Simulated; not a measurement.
Input and output of a self-consistent single point for a (001) slab of BaTiO3 (cut from a parent of space group no. 99; 10 atoms in the cell) (unnamed code).

Method of the run: PBE (plane waves, PAW; the unnamed code).

```xyz
10
Lattice="3.9701 0.0000 0.0000 0.0000 3.9701 0.0000 0.0000 0.0000 20.0820" Properties=species:S:1:pos:R:3 pbc="T T T"
Ba     0.0000     0.0000     9.0622
Ti     1.9850     1.9850     7.1045
O      1.9850     1.9850     8.9697
O      0.0000     1.9850     7.0000
O      1.9850     0.0000     7.0000
Ba     0.0000     0.0000    13.0820
Ti     1.9850     1.9850    11.1243
O      1.9850     1.9850    12.9895
O      0.0000     1.9850    11.0198
O      1.9850     0.0000    11.0198
```

Reference input (self-consistent single point, DFT, PBE, plane waves, default PAW files): basis.ecutwfc = 30.9 Ry; kpoints.mp_grid.grid = 6 6 1; hamiltonian.xc = pbe; hamiltonian.pseudopotentials = {kind: paw} (the program's default PAW files); scf.occupations.method = fermi_dirac; scf.occupations.width = 0.0015 Ry. This run's input differs from it in these lines:

Input for the unnamed code:
```diff
@@ -20,3 +20,3 @@
   mp_grid:
-    grid: [6, 6, 1]
+    grid: [7, 7, 1]
 hamiltonian:
```

Output, abridged:

```
SCF iter   1: F=—  HF=-20317.334384 eV  |F-HF|=—  |Δ(HF+E_count)|=         —  Δρ=4.08e-3  dr2=6.98e-1  ethr=1.77e-3  ⟨swp⟩=11.1  Hψ=2615  notcnv=0
all-band conjugate gradients solve this SCF's bands
preconditioner: auto → Resta (q_TF=auto, 2.169 Å⁻¹)
SCF iter   2: F=—  HF=-20317.207610 eV  |F-HF|=—  |Δ(HF+E_count)|=   1.27e-1  Δρ=3.37e-3  dr2=7.15e-2  ethr=8.73e-4  ⟨swp⟩=2.4  Hψ=675  notcnv=0  defer=53
   [... lines left out ...]
SCF iter  11: F=—  HF=-20317.193753 eV  |F-HF|=—  |Δ(HF+E_count)|=   9.39e-4  Δρ=2.60e-5  dr2=4.45e-6  ethr=4.68e-8  ⟨swp⟩=2.1  Hψ=889  notcnv=0  defer=44
SCF iter  12: F=—  HF=-20317.193753 eV  |F-HF|=—  |Δ(HF+E_count)|=   5.63e-7  Δρ=1.47e-5  dr2=7.61e-7  ethr=5.57e-9  ⟨swp⟩=2.1  Hψ=595  notcnv=0  defer=44
SCF iter  13: F=—  HF=-20317.193753 eV  |F-HF|=—  |Δ(HF+E_count)|=   7.84e-8  Δρ=9.45e-6  dr2=3.38e-7  ethr=9.51e-10  ⟨swp⟩=2.1  Hψ=786  notcnv=0  defer=44
SCF iter  14: F=-20317.193753 eV  HF=-20317.193753 eV  |F-HF|=1.44e-8  |Δ(HF+E_count)|=   2.10e-8  Δρ=2.98e-6  dr2=2.84e-8  ethr=1.25e-10  ⟨swp⟩=14.1  Hψ=2784  notcnv=0
SCF 1 converged in 14 iterations: F = -20317.193753 eV  dr2 = 2.84e-8
Free energy (F): -20317.193753 eV
Internal energy: -20317.191039 eV  (E = F + TS)
E sigma→0 (E₀):  -20317.192396 eV
Entropy (-TS):   -0.002714 eV (-0.271 meV/atom)
Fermi energy:    3.206313 eV
--- Forces (eV/Å), atoms counted from 1 ---
  atom   1  Ba    -0.00000000     0.00000000    -1.63900841
  atom   2  Ti    -0.00000000     0.00000000     0.35804918
  atom   3  O      0.00000000     0.00000000     0.88247495
  atom   4  O      0.00000000     0.00000000    -0.09785467
  atom   5  O      0.00000000     0.00000000    -0.09785467
  atom   6  Ba    -0.00000000     0.00000000    -0.94209685
  atom   7  Ti    -0.00000000     0.00000000    -1.28910234
  atom   8  O     -0.00000000     0.00000000     1.03875128
  atom   9  O     -0.00000000     0.00000000     0.89332507
  atom  10  O     -0.00000000     0.00000000     0.89332507
--- Stress (GPa, compression-positive) ---
       -0.938041       0.000000       0.000000
        0.000000      -0.938041       0.000000
        0.000000       0.000000       0.295121
  P = ⅓ Tr σ = -0.5270 GPa (-5.270 kbar)
  The stress holds the Pulay correction. Without it, at fixed plane waves, as pw.x and ABINIT print it: P = -0.7458 GPa
```

The run converged in 14 iterations. Against the reference run the free energy hardly moves (within 1 meV/atom) and the largest force goes from 1.621 to 1.639 eV/Å.

The starting cell has typed, rounded lattice constants, without a prior relaxation at this level. The slab is cut from that crystal, and its faces are unrelaxed. Its lattice was rescaled by up to half a per cent. Spin polarisation is off, so a magnetic state, if there is one, cannot be reached. The two faces of this cut differ, and no dipole correction was used. Forces in this geometry exceed 1 eV/Å.
